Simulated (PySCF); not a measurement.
Gas-phase reaction: 2 C3H6 (cyclic) = C6H6 + 3 H2

Method: PySCF energies plus ideal-gas RRHO corrections (1 bar). The comparison is the NASA 1993 polynomial table, which mixes measured and estimated data. † marks an energy on the PBE0/def2-TZVP geometry and frequencies; other levels use their own. MP2 freezes the core. 6-31G* has spherical d functions here. All species are closed-shell singlets. MP2 isn't extrapolated to the basis-set limit.

| level | ΔH°(298 K), kJ |
|---|---|
| table | -23.7 |
| HF/6-31G* | 14.6 |
| HF/def2-TZVP† | -8.1 |
| MP2/def2-SVP† | -15.7 |
| MP2/def2-TZVPP† | (withheld) |
| PBE/def2-TZVP† | -16.0 |
| PBE0/def2-TZVP | (withheld) |
| r2SCAN/def2-TZVP† | -23.6 |
| LDA/def2-TZVP† | 29.5 |
| ωB97M-V/def2-TZVP† | (withheld) |
| ωB97X-V/def2-TZVP† | (withheld) |

Task: Complete the blanks.

Result: 
- MP2/def2-TZVPP†, ΔH°(298 K), kJ: -34.2
- PBE0/def2-TZVP, ΔH°(298 K), kJ: 14.4
- ωB97M-V/def2-TZVP†, ΔH°(298 K), kJ: -7.7
- ωB97X-V/def2-TZVP†, ΔH°(298 K), kJ: 16.3
